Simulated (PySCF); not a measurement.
Gas-phase reaction: 2 WO2F2 + 3 O2 → W2O6 + 4 FO

Method: PySCF energies plus ideal-gas RRHO corrections (1 bar). † marks an energy on the PBE0/def2-TZVP geometry and frequencies; other levels use their own. MP2 and CCSD(T) freeze the core. Open shells (unrestricted): O2 (multiplicity 3), FO (multiplicity 2); the rest are closed-shell singlets. Spin-orbit splitting is ignored; it lowers the true energy and changes the entropy of FO. W: scalar-relativistic def2 core potential, no spin-orbit coupling. WO2F2, W2O6: computed as isolated molecules; such fragments, hydroxides, amides, oligomers or adducts are transient or little studied in the gas. MP2 isn't extrapolated to the basis-set limit. CCSD(T) isn't extrapolated to the basis-set limit. Warning, large T1 diagnostic: W2O6, WO2F2 (CCSD(T)/def2-SVP†).

```
level              ΔH°(298 K), kJ
-----------------  --------------
BLYP/def2-TZVP†              1269
CCSD(T)/def2-SVP†            1314
MP2/def2-TZVPP†               [?]
PBE/def2-SVP                  [?]
PBE0/def2-QZVP†              1301
```

### Question
Complete the blanks.

### Answer

- MP2/def2-TZVPP†, ΔH°(298 K), kJ: 1376
- PBE/def2-SVP, ΔH°(298 K), kJ: 1337
